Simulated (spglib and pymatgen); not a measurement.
**Lu(SiOs)₂: a form to analyse**

```cif
data_Lu2Os4Si4
_chemical_formula_sum 'Lu2 Si4 Os4'
_space_group_name_H-M_alt 'I4/mmm'
_space_group_IT_number 139
_space_group_name_Hall '-I 4 2'
_cell_length_a 4.15612
_cell_length_b 4.15612
_cell_length_c 9.42936
_cell_angle_alpha 90.000
_cell_angle_beta 90.000
_cell_angle_gamma 90.000
loop_
_atom_site_label
_atom_site_type_symbol
_atom_site_symmetry_multiplicity
_atom_site_Wyckoff_symbol
_atom_site_fract_x
_atom_site_fract_y
_atom_site_fract_z
_atom_site_occupancy
Lu1 Lu 2 a 0.00000 0.00000 0.00000 1
Si1 Si 4 e 0.00000 0.00000 0.37185 1
Os1 Os 4 d 0.00000 0.50000 0.25000 1
```

### Question
Which lines does a powder of this crystal give with neutron radiation (λ = 1.5401 Å)?

### Answer
Simulated powder pattern, neutron, λ = 1.5401 Å (kinematic, ideal powder, no thermal factors, coherent scattering alone; the 30 strongest lines at most, above 1 %, up to 2θ = 90°):

```csv
2θ (°),d (Å),I/Imax (%),hkl
18.80,4.715,23,(002)
30.38,2.939,3.0,(110)
35.78,2.507,23,(103)
35.97,2.494,100,(112)
38.13,2.357,12,(004)
43.50,2.078,61,(200)
47.78,1.902,16,(202)
49.51,1.839,36,(114)
53.28,1.717,9.8,(105)
57.54,1.600,20,(213)
58.68,1.572,2.4,(006)
59.21,1.559,22,(204)
63.21,1.469,33,(220)
66.59,1.403,9.5,(222)
67.51,1.386,39,(116)
71.14,1.324,13,(215)
71.73,1.314,1.4,(310)
74.81,1.268,7.0,(303)
74.93,1.266,62,(312)
75.81,1.253,6.6,(206)
76.27,1.247,16,(224)
81.58,1.179,12,(008)
84.26,1.148,34,(314)
87.21,1.116,5.1,(305)
89.48,1.094,1.2,(118)
```

Coordinates from mp-12101 of the Materials Project (computed, not measured). (spglib and pymatgen; tolerance 0.01 Å.)
